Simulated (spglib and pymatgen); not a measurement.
# Sr(CdGe)$_{2}$ in I4/mmm

Space group I4/mmm (No. 139); a = b = 4.5273 Å, c = 11.6902 Å, α = β = γ = 90.00°

```
atom  site  symmetry       x       y       z
----  ----  --------  ------  ------  ------
Sr      2a     4/mmm  0.0000  0.0000  0.0000
Cd      4d      -4m2  0.0000  0.5000  0.2500
Ge      4e       4mm  0.0000  0.0000  0.3914
```

Q: Do the factor-group analysis of the Γ-point phonons.

A: Point group 4/mmm, 5 atoms in the primitive cell, 15 modes. Γ = A1g + B1g + 2Eg + 3A2u + 3Eu. Acoustic: A2u + Eu. IR active: 2A2u + 2Eu. Raman active: A1g + B1g + 2Eg. Silent: none. (Labels as in phonopy's character tables, standard setting.)

Q: Which tensor components does the point group allow?

A: 
| Property | Result |
|---|---|
| Point group | 4/mmm |
| Centre of inversion | yes |
| Chiral (Sohncke) group | no |
| Spontaneous polarisation | forbidden |
| Dielectric tensor | 2 independent; non-zero ε11, ε22, ε33 |
| Piezoelectric tensor | all zero |
| Elastic tensor | 6 independent; non-zero C11, C12, C13, C22, C23, C33, C44, C55, C66 |

(Cartesian frame: a along x, b in the xy plane; Voigt indices.)

The structure is the DFT-relaxed one (GGA, GGA+U or r2SCAN) of Materials Project entry mp-7881. By spglib and pymatgen, symprec 0.01 Å.
